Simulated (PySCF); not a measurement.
Gas-phase reaction: PH3 + 6 PO → 3 HPO2 + P4

Computed with PySCF (xtb for GFN2) and rigid-rotor harmonic-oscillator thermochemistry at 1 bar. † marks an energy on the PBE0/def2-TZVP geometry and frequencies; other levels use their own. MP2 and CCSD(T) freeze the core. Open shells (unrestricted): PO (multiplicity 2, electronic degeneracy 4); the rest are closed-shell singlets. GFN2 has no spin-polarisation term. Spin-orbit splitting is ignored; it lowers the true energy and changes the entropy of PO. B3LYP is the form with VWN-RPA correlation. HPO2: computed as isolated molecules; such fragments, hydroxides, amides, oligomers or adducts are transient or little studied in the gas. MP2 isn't extrapolated to the basis-set limit; its ΔH°(298 K) is -1046.5 kJ in def2-SVP and -1204.5 kJ in def2-TZVPP. CCSD(T) isn't extrapolated to the basis-set limit; its ΔH°(298 K) is -976.7 kJ in def2-SVP and -1103.4 kJ in def2-TZVPP. The harmonic model lacks anharmonicity and excited electronic states, which grow with temperature; levels with a mode under 35 cm⁻¹ are left out. Internal rotation in HPO2 is treated as a harmonic vibration of one conformer, which makes the entropy rough.

```json
[
 {"level": "B3LYP/def2-TZVP†", "ΔE electronic, kJ": "-1061", "ΔH°(298 K), kJ": "-1026", "ΔS°(298 K), J/K": "-490", "ΔG°(2500 K), kJ": "152"},
 {"level": "CCSD(T)/def2-SVP†", "ΔE electronic, kJ": "-1012", "ΔH°(298 K), kJ": "-977", "ΔS°(298 K), J/K": "-490", "ΔG°(2500 K), kJ": "202"},
 {"level": "GFN2-xTB", "ΔE electronic, kJ": "-1026", "ΔH°(298 K), kJ": "-1000", "ΔS°(298 K), J/K": "-485", "ΔG°(2500 K), kJ": "153"},
 {"level": "MP2/def2-TZVPP†", "ΔE electronic, kJ": "-1239", "ΔH°(298 K), kJ": "-1205", "ΔS°(298 K), J/K": "-490", "ΔG°(2500 K), kJ": "-26"},
 {"level": "PBE/def2-SVP", "ΔE electronic, kJ": "-1169", "ΔH°(298 K), kJ": "-1135", "ΔS°(298 K), J/K": "-487", "ΔG°(2500 K), kJ": "32"},
 {"level": "PBE/def2-TZVP†", "ΔE electronic, kJ": "-1189", "ΔH°(298 K), kJ": "-1154", "ΔS°(298 K), J/K": "-490", "ΔG°(2500 K), kJ": "25"},
 {"level": "PBE0/def2-QZVP†", "ΔE electronic, kJ": "-1219", "ΔH°(298 K), kJ": "-1184", "ΔS°(298 K), J/K": "-490", "ΔG°(2500 K), kJ": "-5"},
 {"level": "PBE0/def2-SVP†", "ΔE electronic, kJ": "-1201", "ΔH°(298 K), kJ": "-1166", "ΔS°(298 K), J/K": "-490", "ΔG°(2500 K), kJ": "12"},
 {"level": "PBE0/def2-TZVP", "ΔE electronic, kJ": "-1221", "ΔH°(298 K), kJ": "-1186", "ΔS°(298 K), J/K": "-490", "ΔG°(2500 K), kJ": "-7"},
 {"level": "ωB97M-V/def2-TZVP†", "ΔE electronic, kJ": "-1191", "ΔH°(298 K), kJ": "-1156", "ΔS°(298 K), J/K": "-490", "ΔG°(2500 K), kJ": "22"}
]
```
ΔH° is lowest at MP2/def2-TZVPP† and highest at CCSD(T)/def2-SVP†. No reference value is set beside these.
